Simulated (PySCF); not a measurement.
Gas-phase reaction: SnHCl₃ + H = SnH₂Cl₂ + Cl

Computed with PySCF and rigid-rotor harmonic-oscillator thermochemistry at 1 bar. † marks an energy on the PBE0/def2-TZVP geometry and frequencies. MP2 freezes the core. Open shells (unrestricted): H (multiplicity 2), Cl (multiplicity 2); the rest are closed-shell singlets. Spin-orbit splitting is ignored; it lowers the true energy and changes the entropy of Cl. B3LYP is the form with VWN-RPA correlation. Sn: scalar-relativistic def2 core potential, no spin-orbit coupling. SnHCl₃, SnH₂Cl₂: computed as isolated molecules; such fragments, hydroxides, amides, oligomers or adducts are transient or little studied in the gas. MP2 isn't extrapolated to the basis-set limit.

PBE/def2-TZVP† gives ΔH°(298 K) = 80 kJ.

### Question
What do BLYP/def2-TZVP†, MP2/def2-TZVPP†, B3LYP/def2-TZVP† give?

### Answer
BLYP/def2-TZVP†: 51 kJ; MP2/def2-TZVPP†: 87 kJ; B3LYP/def2-TZVP†: 48 kJ. For scale, ΔH°(298 K) is 80 kJ at this level, 70 kJ at ωB97M-V/def2-TZVP†, and runs from 11 to 96 kJ over the 18 levels computed.
